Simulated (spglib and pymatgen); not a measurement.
# Nd2SbO2 structure problem

```yaml
crystal:
  lattice:
    - [-1.99095, 1.99095, 6.88446]
    - [1.99095, -1.99095, 6.88446]
    - [1.99095, 1.99095, -6.88446]
  atoms:
    - { symbol: Nd, position: [0.66330, 0.66330, 0.00000] }
    - { symbol: Nd, position: [0.33670, 0.33670, 0.00000] }
    - { symbol: Sb, position: [0.00000, 0.00000, 0.00000] }
    - { symbol: O, position: [0.75000, 0.25000, 0.50000] }
    - { symbol: O, position: [0.25000, 0.75000, 0.50000] }
```

Task: Compute the reciprocal basis b1, b2, b3 (a_i·b_j = 2π δ_ij).

Result: rows in 1/Å:
```
0.0000  1.5779  0.4563
1.5779  0.0000  0.4563
1.5779  1.5779  0.0000
```

Zone volume 2.272 Å⁻³.

Task: Reduce the Γ-centred 12×12×12 Monkhorst–Pack mesh by symmetry and time reversal: how many points are left?

Result: 163 of 1728.

Structure: Materials Project mp-1220313, relaxed with DFT. By spglib and pymatgen, symprec 0.01 Å.
